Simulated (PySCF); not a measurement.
Gas-phase reaction: 2 GaBr + 6 F = 2 GaF₃ + Br₂

Energies from PySCF, thermal terms from the rigid-rotor harmonic-oscillator model, ideal gas at 1 bar. † marks an energy on the PBE0/def2-TZVP geometry and frequencies; other levels use their own. MP2 freezes the core. 6-31G* has spherical d functions here. Open shells (unrestricted): F (multiplicity 2, electronic degeneracy 6); the rest are closed-shell singlets. Spin-orbit splitting is ignored; it lowers the true energy and changes the entropy of F. B3LYP is the form with VWN-RPA correlation. Br, Ga: all electrons, no relativistic terms. MP2 isn't extrapolated to the basis-set limit; its ΔH°(298 K) is -2215.1 kJ in def2-SVP and -2325.9 kJ in def2-TZVPP. The harmonic model lacks anharmonicity and excited electronic states, which grow with temperature; levels with a mode under 35 cm⁻¹ are left out.

```json
[
 {"level": "B3LYP/6-31G*", "ΔE electronic, kJ": "-2074", "ΔH°(298 K), kJ": "-2060", "ΔS°(298 K), J/K": "-636", "ΔG°(2000 K), kJ": "-767"},
 {"level": "B3LYP/def2-TZVP†", "ΔE electronic, kJ": "-2091", "ΔH°(298 K), kJ": "-2076", "ΔS°(298 K), J/K": "-636", "ΔG°(2000 K), kJ": "-783"},
 {"level": "HF/6-31G*", "ΔE electronic, kJ": "-1332", "ΔH°(298 K), kJ": "-1315", "ΔS°(298 K), J/K": "-644", "ΔG°(2000 K), kJ": "-3"},
 {"level": "M06-2X/def2-TZVP†", "ΔE electronic, kJ": "-2203", "ΔH°(298 K), kJ": "-2188", "ΔS°(298 K), J/K": "-636", "ΔG°(2000 K), kJ": "-895"},
 {"level": "MP2/def2-TZVPP†", "ΔE electronic, kJ": "-2341", "ΔH°(298 K), kJ": "-2326", "ΔS°(298 K), J/K": "-636", "ΔG°(2000 K), kJ": "-1033"},
 {"level": "r2SCAN/def2-TZVP†", "ΔE electronic, kJ": "-2186", "ΔH°(298 K), kJ": "-2171", "ΔS°(298 K), J/K": "-636", "ΔG°(2000 K), kJ": "-877"},
 {"level": "LDA/def2-TZVP†", "ΔE electronic, kJ": "-2660", "ΔH°(298 K), kJ": "-2645", "ΔS°(298 K), J/K": "-636", "ΔG°(2000 K), kJ": "-1351"},
 {"level": "ωB97M-V/def2-TZVP†", "ΔE electronic, kJ": "-2149", "ΔH°(298 K), kJ": "-2134", "ΔS°(298 K), J/K": "-636", "ΔG°(2000 K), kJ": "-840"}
]
```
ΔH° is lowest at LDA/def2-TZVP† and highest at HF/6-31G*. No reference value is set beside these.
